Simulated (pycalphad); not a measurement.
## Phase fractions of Li-62.3Al (at.%)

CALPHAD calculation (pycalphad, COST 507 light-alloy database (1999)), 1 atm. These are 1990s assessments: newer ones move some temperatures and phases. Amounts are mole fractions of atoms. Diffusion is slow at the low end, where real alloys seldom reach equilibrium.

```csv
T (°C),LIQUID,ALLI,FCC_A1
687,1.000,-,-
607,(withheld),(withheld),-
527,-,0.745,0.255
447,-,0.764,0.236
367,-,(withheld),(withheld)
287,-,0.785,0.215
207,-,0.789,0.211
127,-,0.790,0.210
```

Problem. Complete the blanks.

Solution. 
- 607, LIQUID: 0.450
- 607, ALLI: 0.550
- 367, ALLI: 0.777
- 367, FCC_A1: 0.223

Database names, with the compositions (at.%) that they take in these runs: ALLI: Al 52-54 Li 46-48. FCC_A1 is fcc.
